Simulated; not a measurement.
# LiCa2CuN2 (P4_2/mnm): the host for defect calculations, part 2 of 3

Aim: the runs on the perfect crystal LiCa2CuN2 (P4_2/mnm) that a defect calculation needs first.

Plane-wave PAW DFT, PBEsol; relaxation of the host's cell and atoms; PAW set soft_1 (the session's first sound run).

So far: Set-up; Host cell relaxation. The relaxed cell has a = 5.237, c = 6.532 Å (conventional setting).

### Step 3. Dielectric tensors of the host

The response to a uniform electric field gives the electronic dielectric tensor.

This step: plane-wave PAW DFPT, PBEsol; dielectric tensors, Born charges and zone-centre modes of the host; PAW set soft_1.

eps/input.yaml

```yaml
crystal:
  lattice:
    - [5.2366742346, 0.0, 0.0]
    - [0.0, 5.2366742346, 0.0]
    - [0.0, 0.0, 6.5321163596]
  atoms:
    - { symbol: Li, position: [0.5, 0.5, 0.5] }
    - { symbol: Li, position: [0.0, 0.0, 0.0] }
    - { symbol: Ca, position: [0.0, 0.5, 0.25] }
    - { symbol: Ca, position: [0.5, 0.0, 0.75] }
    - { symbol: Ca, position: [0.0, 0.5, 0.75] }
    - { symbol: Ca, position: [0.5, 0.0, 0.25] }
    - { symbol: Cu, position: [0.5, 0.5, 0.0] }
    - { symbol: Cu, position: [0.0, 0.0, 0.5] }
    - { symbol: "N", position: [0.2475259051, 0.7524740949, 0.5] }
    - { symbol: "N", position: [0.7524740949, 0.2475259051, 0.5] }
    - { symbol: "N", position: [0.2524740949, 0.2524740949, 0.0] }
    - { symbol: "N", position: [0.7475259051, 0.7475259051, 0.0] }
basis:
  ecutwfc: 420
hamiltonian:
  xc: pbesol
  pseudopotentials: { kind: paw, paw: { folder: soft_1 }, xc_functional: pbe }
kpoints:
  mp_grid: { grid: [5, 5, 4] }
scf:
  occupations: { method: fixed }
  max_iter: 100
phonons:
  method: dfpt
  dielectric: true
  rigid_motions: translations
```

On the command line:

```
$ dft run input.yaml --threads 4 --pin off --max-ram 15073MiB --backend cpu --events-out ev --progress --plain --runs-dir out
```

Numbers of over 12 decimals in the logs are rounded to 6 here.

What it wrote:

```text
[...]
Crystal: 12 atoms, lattice volume = 179.129 Å³
Basis set: ecut = 420 eV, 3517 PW (Γ), exchange–correlation on 72×72×96 points (8 copies of the dense FFT grid, shifted against one another)
Bands: 64, of which v1, the nominal top of the filled ones, is band 52 counted from 1 (51 counted from 0)
Symmetry: 16 space group operations
k-points: 51 of 100 (irreducible under 1 space group operation, time reversal used)
[...]
SCF iter   1: F=—  HF=-22303.653083 eV  |F-HF|=—  |Δ(HF+E_count)|=         —  Δρ=6.47e-1  dr2=6.62e2  ethr=3.10e-3  ⟨swp⟩=4.7  Hψ=11290  notcnv=0  defer=398
[...]
SCF iter  17: F=-22280.831582 eV  HF=-22280.831582 eV  |F-HF|=1.82e-11  |Δ(HF+E_count)|=  2.55e-11  Δρ=9.78e-8  dr2=1.74e-11  ethr=1.00e-12  ⟨swp⟩=20.6  Hψ=24356  notcnv=0
SCF 1 converged in 17 iterations: F = -22280.831582 eV  dr2 = 1.74e-11
[...]
NSCF: frozen V_eff on 6 k-points
DFPT response loops at Γ: preconditioner auto → Resta (q_TF=auto, 2.492 Å⁻¹)  ε∞=8.0 (no band partly filled); β = 1.00, the filter's whole step (`scf.mixing.beta` (0.50) is not read by the response loops at its default; [...]
── the response to a field inside a basis, on 6×6×4 k-points: an SCF that follows is theirs, and a resumed run solves both again ──
Bands: 53, of which v1, the nominal top of the filled ones, is band 52 counted from 1 (51 counted from 0)
k-points: 12 of 144
[...]
Eigensolver: Dense (12 Hₖ)
SCF iter   1: F=—  HF=-22280.585077 eV  |F-HF|=—  |Δ(HF+E_count)|=         —  Δρ=4.49e-4  dr2=1.17e-4  ethr=1.00e-1
[...]
SCF iter   6: F=-22280.585157 eV  HF=-22280.585157 eV  |F-HF|=9.19e-8  |Δ(HF+E_count)|=   3.06e-8  Δρ=7.72e-6  dr2=9.25e-8  ethr=9.74e-10
SCF 1 converged in 6 iterations: F = -22280.585157 eV  dr2 = 9.25e-8
[...]
WARN: field response: ε∞ stands inside a basis, on 6×6×4 points; [...]
SCF converged after 17 iterations
Free energy (F): -22280.831582 eV
[...]
Internal energy: -22280.831582 eV  (E = F + TS)
E sigma→0 (E₀):  -22280.831582 eV
Fermi energy:    7.886634 eV
[...]
--- Band table (eV; the first three rows and the last of 51) ---
[...]
[... further k-points left out ...]
--- Phonons (Γ-DFPT): 8 representative perturbations + reference, on 51 of 100 k-points (Σ response iterations 34) ---
  k mesh reduced under 1 symmetry operation, with k and −k counted as one. Each operation leaves every solved perturbation unchanged. A smaller set is not considered because the run solves the response to a homogeneous field
  ASR residual: 1.310e-4 → 0.000e0 eV/Å²; symmetrization residual: 5.332e-6 eV/Å²
  ASR residual per site (eV/Å²): 1.18e-5 1.18e-5 3.07e-5 3.07e-5 3.07e-5 3.07e-5 1.31e-4 1.31e-4 6.50e-5 6.50e-5 6.50e-5 6.50e-5
  Γ frequencies (cm⁻¹): 0.00 0.00 0.00 129.71 129.71 131.76 152.80 171.64 171.64 173.19 179.55 179.55 209.15 209.15 212.21 212.21 233.14 269.39 273.85 273.85 274.59 321.86 325.04 331.82 338.68 338.68 367.83 367.83 382.64 415.94 531.76 531.76 646.28 666.03 [...]
  ε∞ (high-frequency dielectric tensor):
        8.103944     0.000000     0.000000
        0.000000     8.103944     0.000000
        0.000000     0.000000     7.118617
  ε⁰ (static dielectric tensor: ions relaxed, cell fixed):
       14.841941    -0.000000    -0.000000
       -0.000000    14.841941    -0.000000
       -0.000000    -0.000000    17.058599
  ε⁰ − ε∞ (ionic part):
        6.737997    -0.000000    -0.000000
       -0.000000     6.737997    -0.000000
       -0.000000    -0.000000     9.939982
  softest optical mode at Γ: 129.71 cm⁻¹; the repairs (sum rule, projections) moved no ω² at Γ by more than (3.00 cm⁻¹)²
  Born effective charges Z* (e; rows j = field, columns β = displacement):
    site 0:
         1.24098   -0.35568    0.00000
        -0.35568    1.24098    0.00000
        -0.00000   -0.00000    1.12353
    site 1:
         1.24098    0.35568    0.00000
         0.35568    1.24098    0.00000
        -0.00000   -0.00000    1.12353
    site 2:
         2.07949   -0.07967    0.00000
         0.07967    2.07949   -0.00000
         0.00000   -0.00000    2.26606
    site 3:
         2.07949    0.07967   -0.00000
        -0.07967    2.07949   -0.00000
        -0.00000    0.00000    2.26606
    site 4:
         2.07949   -0.07967   -0.00000
         0.07967    2.07949    0.00000
         0.00000   -0.00000    2.26606
    site 5:
         2.07949    0.07967    0.00000
        -0.07967    2.07949    0.00000
        -0.00000    0.00000    2.26606
    site 6:
         0.25546    1.57776    0.00000
         1.57776    0.25546    0.00000
        -0.00000   -0.00000   -1.00166
    site 7:
         0.25546   -1.57776    0.00000
        -1.57776    0.25546    0.00000
        -0.00000   -0.00000   -1.00166
    site 8:
        -2.82771    0.77415    0.00000
         0.77415   -2.82771    0.00000
        -0.00000   -0.00000   -2.32699
    site 9:
        -2.82771    0.77415    0.00000
         0.77415   -2.82771    0.00000
        -0.00000   -0.00000   -2.32699
    site 10:
        -2.82771   -0.77415    0.00000
[...]
site 11:
[...]
Z* charge neutrality: 1.561e-2 e pre-enforcement
  solved inside a basis spanned on kpoints, on 6×6×4 k-points, its susceptibility summed on 10×10×8: ε∞ is read to err by 3.3e-2, Z* by 2.5e-2 e (field_mesh: kpoints solves on kpoints); Z* is corrected for what the basis lacks
  optical modes at Γ without the LO–TO term, one row a degenerate level:
      ω (cm⁻¹)  modes    IR ((D/Å)²/amu)
[...]
optical modes at Γ + LO–TO along q̂ = [1.0000, 0.0000, 0.0000]:
      ω (cm⁻¹)  modes    IR ((D/Å)²/amu)
[...]
optical modes at Γ + LO–TO along q̂ = [0.0000, 1.0000, 0.0000]:
      ω (cm⁻¹)  modes    IR ((D/Å)²/amu)
[...]
optical modes at Γ + LO–TO along q̂ = [0.0000, 0.0000, 1.0000]:
      ω (cm⁻¹)  modes    IR ((D/Å)²/amu)
[...]
280.48      1             0.6075
        321.86      1             0.0000
        325.04      1             0.0000
        338.68      2            22.5421
        367.83      2            17.5682
        382.64      1             0.0000
        415.94      1             0.0000
        441.06      1            54.1170
        531.76      2            19.9640
        646.28      1             0.0000
        666.03      1             0.0000
        744.68      2            81.6970
```

Elapsed: 4.7 min, on 4 threads of Arm Neoverse V1, shared host; peak memory 2.6 GiB; 18 min of CPU time.

In the SCF lines HF is the Harris–Foulkes energy and dr2 the Hartree energy of the density residual, in eV; the loop may stop once dr2 is under the threshold and the program's other checks hold. Hψ counts applications of the Hamiltonian.

Electronic dielectric tensor:

```
8.10 0.00 0.00
0.00 8.10 0.00
0.00 0.00 7.12
```

Static dielectric tensor:

```
14.84  0.00  0.00
 0.00 14.84  0.00
 0.00  0.00 17.06
```

The principal values of the electronic dielectric tensor are 7.12, 8.10 and 8.10. The principal values of the static dielectric tensor are 14.84, 14.84 and 17.06.

### Step 4. Primitive cell on a dense mesh

A dense mesh gives the host's converged energy, against which the supercell's sampling is tested.

This step: plane-wave PAW DFT, PBEsol; single point of the host's primitive cell on a dense mesh; PAW set soft_1.

dense/input.yaml, as its differences from eps/input.yaml of step 3:

```diff
@@ -20,2 +20,3 @@
   ecutwfc: 420
+  xc_grid: 2
 hamiltonian:
@@ -26,7 +27,3 @@
 scf:
-  occupations: { method: fixed }
-  max_iter: 100
-phonons:
-  method: dfpt
-  dielectric: true
-  rigid_motions: translations
+  occupations: { method: fermi_dirac, width: 0.01 }
+  max_iter: 80
```

What it wrote:

```text
[...]
Crystal: 12 atoms, lattice volume = 179.129 Å³
Basis set: ecut = 420 eV, 3517 PW (Γ), exchange–correlation on 72×72×90 points (8 copies of the dense FFT grid, shifted against one another)
Bands: 64, of which v1, the nominal top of the filled ones, is band 52 counted from 1 (51 counted from 0)
Symmetry: 16 space group operations
[...]
k-points: 18 of 100
[...]
SCF iter   1: F=—  HF=-22303.701494 eV  |F-HF|=—  |Δ(HF+E_count)|=         —  Δρ=6.51e-1  dr2=6.70e2  ethr=3.10e-3  ⟨swp⟩=11.0  Hψ=5690  notcnv=0  defer=1
[...]
SCF iter  13: F=-22280.831582 eV  HF=-22280.831582 eV  |F-HF|=3.18e-8  |Δ(HF+E_count)|=   1.03e-8  Δρ=4.78e-6  dr2=4.64e-8  ethr=1.72e-10  ⟨swp⟩=11.2  Hψ=3252  notcnv=0
SCF 1 converged in 13 iterations: F = -22280.831582 eV  dr2 = 4.64e-8
[...]
SCF converged after 13 iterations
Free energy (F): -22280.831582 eV
[...]
Internal energy: -22280.831582 eV  (E = F + TS)
E sigma→0 (E₀):  -22280.831582 eV
Fermi energy:    8.363045 eV
[...]
```

Elapsed: 4.9 s, on 4 threads; peak memory 0.63 GiB.

### Step 5. Self-consistent run

This step: plane-wave PAW DFT, PBEsol; single point of the defect-free supercell, a test of its k-points; PAW set soft_1.

System of this step: LiCa2CuN2 (P4_2/mnm). It takes space group P4_2/mnm (No. 136, tetragonal). The conventional cell has a = 5.237 Å, b = 5.237 Å, c = 6.532 Å, α = 90.00°, β = 90.00°, γ = 90.00°. Li has 2 N at 1.87 Å nearest. Nearest to Ca lie 4 N at 2.47 Å. Nearest to Cu lie 2 N at 1.83 Å. N has 1 Cu at 1.83 Å and 1 Li at 1.87 Å and 4 Ca at 2.47 Å nearest. Farther neighbours and most contacts between anions are not listed.

pristine.sampling/input.yaml

```yaml
crystal:
  lattice:
    - [0.0, 5.2366742346, 6.5321163596]
    - [5.2366742346, 0.0, 6.5321163596]
    - [5.2366742346, 5.2366742346, 0.0]
  atoms:
    - { symbol: Li, position: [0.25, 0.25, 0.25] }
    - { symbol: Li, position: [0.75, 0.75, 0.75] }
    - { symbol: Li, position: [0.0, 0.0, 0.0] }
    - { symbol: Li, position: [0.5, 0.5, 0.5] }
    - { symbol: Ca, position: [0.375, 0.875, 0.125] }
    - { symbol: Ca, position: [0.875, 0.375, 0.625] }
    - { symbol: Ca, position: [0.125, 0.625, 0.875] }
    - { symbol: Ca, position: [0.625, 0.125, 0.375] }
    - { symbol: Ca, position: [0.125, 0.625, 0.375] }
    - { symbol: Ca, position: [0.625, 0.125, 0.875] }
    - { symbol: Ca, position: [0.375, 0.875, 0.625] }
    - { symbol: Ca, position: [0.875, 0.375, 0.125] }
    - { symbol: Cu, position: [0.0, 0.0, 0.5] }
    - { symbol: Cu, position: [0.5, 0.5, 0.0] }
    - { symbol: Cu, position: [0.25, 0.25, 0.75] }
    - { symbol: Cu, position: [0.75, 0.75, 0.25] }
    - { symbol: "N", position: [0.0024740949, 0.4975259051, 0.75] }
    - { symbol: "N", position: [0.5024740949, 0.9975259051, 0.25] }
    - { symbol: "N", position: [0.4975259051, 0.0024740949, 0.75] }
    - { symbol: "N", position: [0.9975259051, 0.5024740949, 0.25] }
    - { symbol: "N", position: [0.0, 0.0, 0.2524740949] }
    - { symbol: "N", position: [0.5, 0.5, 0.7524740949] }
    - { symbol: "N", position: [0.0, 0.0, 0.7475259051] }
    - { symbol: "N", position: [0.5, 0.5, 0.2475259051] }
basis:
  ecutwfc: 420
  xc_grid: 2
hamiltonian:
  xc: pbesol
  pseudopotentials: { kind: paw, paw: { folder: soft_1 }, xc_functional: pbe }
kpoints:
  mp_grid: { grid: [1, 1, 1], shift: [0.25, 0.25, 0.25] }
scf:
  occupations: { method: fermi_dirac, width: 0.01 }
  max_iter: 80
```

What it wrote:

```text
[...]
Crystal: 24 atoms, lattice volume = 358.257 Å³
Basis set: ecut = 420 eV, 7029 PW (Γ), exchange–correlation on 120×120×100 points (8 copies of the dense FFT grid, shifted against one another)
Bands: 128, of which v1, the nominal top of the filled ones, is band 104 counted from 1 (103 counted from 0)
Symmetry: 8 space group operations
k-points: 1
[...]
SCF iter   1: F=—  HF=-44608.223258 eV  |F-HF|=—  |Δ(HF+E_count)|=         —  Δρ=6.41e-1  dr2=1.30e3  ethr=3.10e-3  ⟨swp⟩=11.0  Hψ=668  notcnv=0  defer=5
[...]
SCF iter  14: F=-44560.597493 eV  HF=-44560.597493 eV  |F-HF|=2.64e-7  |Δ(HF+E_count)|=   1.58e-8  Δρ=8.95e-6  dr2=1.96e-7  ethr=1.72e-10  ⟨swp⟩=11.0  Hψ=436  notcnv=0
SCF 1 converged in 14 iterations: F = -44560.597493 eV  dr2 = 1.96e-7
[...]
SCF converged after 14 iterations
Free energy (F): -44560.597493 eV
[...]
Internal energy: -44560.597493 eV  (E = F + TS)
E sigma→0 (E₀):  -44560.597493 eV
Fermi energy:    8.557344 eV
[...]
```

It took 2 s on 4 threads; peak memory 0.61 GiB; 7.2 s of CPU time.

This step gave:

```
energy over dense mesh : 0.04440 eV/atom
```

### Step 6. Defect free supercell relaxed from its symmetric sites

This cell, the one that will hold the defects, is built from the relaxed host. Its coarser k-points can move the atoms a little, so it is relaxed from the symmetric sites, as the reference for the test of stability.

This step: plane-wave PAW DFT, PBEsol; relaxation of the defect-free supercell from its symmetric sites; PAW set soft_1.

pristine.symmetric/input.yaml, as its differences from pristine.sampling/input.yaml of step 5:

```diff
@@ -41 +41,12 @@
   max_iter: 80
+output:
+  forces: true
+relax:
+  f_tol: 0.01
+  max_steps: 60
+  escape_saddle: false
+checkpoint:
+  write: "../pristine.symmetric.run"
+  compress: false
+  write_wavefunctions: false
+  write_every: 100000
```

What it wrote:

```text
[...]
Crystal: 24 atoms, lattice volume = 358.257 Å³
Basis set: ecut = 420 eV, 7029 PW (Γ), exchange–correlation on 120×120×100 points (8 copies of the dense FFT grid, shifted against one another)
Bands: 128, of which v1, the nominal top of the filled ones, is band 104 counted from 1 (103 counted from 0)
Symmetry: 8 space group operations
k-points: 1
[...]
SCF iter   1: F=—  HF=-44608.223261 eV  |F-HF|=—  |Δ(HF+E_count)|=         —  Δρ=6.41e-1  dr2=1.30e3  ethr=3.10e-3  ⟨swp⟩=11.0  Hψ=668  notcnv=0  defer=5
[...]
SCF iter  13: F=-44560.597492 eV  HF=-44560.597493 eV  |F-HF|=5.91e-7  |Δ(HF+E_count)|=   4.77e-7  Δρ=2.01e-5  dr2=1.17e-6  ethr=1.20e-9  ⟨swp⟩=3.0  Hψ=340  notcnv=0
SCF 1 converged in 13 iterations: F = -44560.597492 eV  dr2 = 1.17e-6
[...]
relax step   1: F+E_penalty+E_count = -44560.59749237 eV  Δ(F+E_penalty+E_count) = +0.000e0 eV  max|allowed force component| = 1.429e-1 eV/Å  Δτ_max = 0.0000 Å  (13 SCF iters, dr2 threshold 2.50e-6 eV, accepted)
[...]
relax step   2: F+E_penalty+E_count = -44560.60528516 eV  Δ(F+E_penalty+E_count) = -7.793e-3 eV  max|allowed force component| = 8.629e-2 eV/Å  Δτ_max = 0.0208 Å  (6 SCF iters, dr2 threshold 1.28e-6 eV, accepted)
relax step   3: F+E_penalty+E_count = -44560.60729083 eV  Δ(F+E_penalty+E_count) = -2.006e-3 eV  max|allowed force component| = 2.655e-2 eV/Å  Δτ_max = 0.0067 Å  (6 SCF iters, dr2 threshold 4.65e-7 eV, accepted)
SCF iter   1: F=—  HF=-44560.607981 eV  |F-HF|=—  |Δ(HF+E_count)|=         —  Δρ=2.69e-4  dr2=3.51e-4  ethr=1.47e-6  ⟨swp⟩=3.0  Hψ=230  notcnv=0  defer=15
[...]
SCF iter   6: F=-44560.607689 eV  HF=-44560.607689 eV  |F-HF|=4.60e-9  |Δ(HF+E_count)|=   3.71e-9  Δρ=1.50e-6  dr2=6.49e-9  ethr=4.30e-11  ⟨swp⟩=2.0  Hψ=347  notcnv=0
SCF 4 converged in 6 iterations: F = -44560.607689 eV  dr2 = 6.49e-9
relax step   4: F+E_penalty+E_count = -44560.60768949 eV  Δ(F+E_penalty+E_count) = -3.987e-4 eV  max|allowed force component| = 6.189e-3 eV/Å  Δτ_max = 0.0029 Å  (6 SCF iters, accepted)
SCF converged after 6 iterations
Free energy (F): -44560.607689 eV
[...]
Internal energy: -44560.607689 eV  (E = F + TS)
E sigma→0 (E₀):  -44560.607689 eV
Fermi energy:    8.540692 eV
[...]
--- Forces (eV/Å), atoms counted from 1 ---
  atom   1  Li     0.00000000     0.00000000     0.00000000
  atom   2  Li     0.00000000     0.00000000     0.00000000
  atom   3  Li     0.00000000     0.00000000    -0.00000000
  atom   4  Li     0.00000000     0.00000000    -0.00000000
  atom   5  Ca     0.00451489    -0.00380334    -0.00518309
  atom   6  Ca     0.00451489    -0.00380334    -0.00518309
  atom   7  Ca     0.00380334    -0.00451489     0.00518309
  atom   8  Ca     0.00380334    -0.00451489     0.00518309
  atom   9  Ca    -0.00451489     0.00380334     0.00518309
  atom  10  Ca    -0.00451489     0.00380334     0.00518309
  atom  11  Ca    -0.00380334     0.00451489    -0.00518309
  atom  12  Ca    -0.00380334     0.00451489    -0.00518309
  atom  13  Cu     0.00000000     0.00000000     0.00000000
  atom  14  Cu     0.00000000     0.00000000    -0.00000000
  atom  15  Cu     0.00000000     0.00000000     0.00000000
  atom  16  Cu     0.00000000     0.00000000     0.00000000
  atom  17  N      0.00415968    -0.00415968    -0.00000000
  atom  18  N      0.00415968    -0.00415968     0.00000000
  atom  19  N     -0.00415968     0.00415968     0.00000000
  atom  20  N     -0.00415968     0.00415968     0.00000000
  atom  21  N      0.00001141     0.00001141     0.00618902
  atom  22  N      0.00001141     0.00001141     0.00618902
  atom  23  N     -0.00001141    -0.00001141    -0.00618902
  atom  24  N     -0.00001141    -0.00001141    -0.00618902
  max |Σ_I F_I| component: 3.47e-18 eV/Å
--- Relaxed structure (4 steps of the walk, 4 accepted, 0 SCFs on fresh bases) ---
  F+E_penalty+E_count = -44560.60768949 eV   max|allowed force component| = 6.189e-3 eV/Å
  atoms:
    - { symbol: Li, position: [0.250000, 0.250000, 0.25] }
    - { symbol: Li, position: [0.750000, 0.750000, 0.750000] }
    - { symbol: Li, position: [0, 0, 0] }
    - { symbol: Li, position: [0.500000, 0.500000, 0.5] }
    - { symbol: Ca, position: [0.374703, 0.875519, 0.122582] }
    - { symbol: Ca, position: [0.874703, 0.375519, 0.622582] }
    - { symbol: Ca, position: [0.124481, 0.625297, 0.877418] }
    - { symbol: Ca, position: [0.624481, 0.125297, 0.377418] }
    - { symbol: Ca, position: [0.125297, 0.624481, 0.377418] }
    - { symbol: Ca, position: [0.625297, 0.124481, 0.877418] }
    - { symbol: Ca, position: [0.375519, 0.874703, 0.622582] }
    - { symbol: Ca, position: [0.875519, 0.374703, 0.122582] }
    - { symbol: Cu, position: [0, 0, 0.5] }
    - { symbol: Cu, position: [0.500000, 0.500000, 5.551115123125783e-17] }
    - { symbol: Cu, position: [0.250000, 0.250000, 0.75] }
    - { symbol: Cu, position: [0.750000, 0.750000, 0.250000] }
    - { symbol: N, position: [0.001242, 0.498758, 0.75] }
    - { symbol: N, position: [0.501242, 0.998758, 0.25] }
    - { symbol: N, position: [0.498758, 0.001242, 0.75] }
    - { symbol: N, position: [0.998758, 0.501242, 0.25] }
    - { symbol: N, position: [0.000153, 0.000153, 0.252757] }
    - { symbol: N, position: [0.500153, 0.500153, 0.752757] }
    - { symbol: N, position: [-0.000153, -0.000153, 0.747243] }
    - { symbol: N, position: [0.499847, 0.499847, 0.247243] }
```

Elapsed: 5.4 s, on 4 threads; peak memory 0.64 GiB; 19 s of CPU time.

Step by step:

| step | energy less that of the first step (eV) | largest force component (eV/Å) |
| --- | --- | --- |
| 1 | 0.0000 | 0.1429 |
| 2 | -0.0078 | 0.0863 |
| 3 | -0.0098 | 0.0265 |
| 4 | -0.0102 | 0.0062 |

The run keeps the 8 symmetry operations that it works with, so distortions that break them were not tested.

The atoms that moved most (Å):

| atom | dx | dy | dz | length |
| --- | --- | --- | --- | --- |
| Ca8 | 0.014 | 0.010 | -0.001 | 0.017 |
| Ca9 | 0.010 | 0.014 | -0.001 | 0.017 |
| Ca11 | -0.014 | -0.010 | 0.001 | 0.017 |
| Ca6 | -0.010 | -0.014 | 0.001 | 0.017 |
| Ca7 | 0.014 | 0.010 | -0.001 | 0.017 |
| Ca10 | 0.010 | 0.014 | -0.001 | 0.017 |
| Ca12 | -0.014 | -0.010 | 0.001 | 0.017 |
| Ca5 | -0.010 | -0.014 | 0.001 | 0.017 |

Final coordinates:

```xyz
24
Lattice="0.0000 5.2367 6.5321 5.2367 0.0000 6.5321 5.2367 5.2367 0.0000" Properties=species:S:1:pos:R:3 pbc="T T T"
Li    2.6183    2.6183    3.2661
Li    7.8550    7.8550    9.7982
Li    0.0000    0.0000    0.0000
Li    5.2367    5.2367    6.5321
Ca    5.2267    2.6041    8.1666
Ca    5.2267    7.8408    8.1666
Ca    7.8692    5.2466    4.8976
Ca    2.6326    5.2466    4.8976
Ca    5.2466    2.6326    4.8976
Ca    5.2466    7.8692    4.8976
Ca    7.8408    5.2267    8.1666
Ca    2.6041    5.2267    8.1666
Cu    2.6183    2.6183    0.0000
Cu    2.6183    2.6183    6.5321
Cu    5.2367    5.2367    3.2661
Cu    5.2367    5.2367    9.7982
N     6.5393    3.9340    3.2661
N     6.5393    3.9340    9.7982
N     3.9340    6.5393    3.2661
N     3.9340    6.5393    9.7982
N     1.3244    1.3244    0.0020
N     6.5611    6.5611    6.5341
N     3.9123    3.9123   -0.0020
N     3.9123    3.9123    6.5301
```

The relaxation ends 0.4 meV an atom lower, with a largest force component of 0.0062 eV/Å.

[end of part 2 of 3]

[Logs are printed without paths, hosts, clocks, repeated set-up lines and the standing remarks that a program may print on its own settings, such as how far it seeks lower states.]

[Hosts, paths, dates, database ids (printed as entryN), source tags and the programs' standing remarks are cut or masked in the printed files.]

[Runs of the host that timed out are not shown.]

[For some hosts the program warned that the k-mesh of the response run may be too coarse for force constants and the static dielectric constant; such warnings are not always shown.]
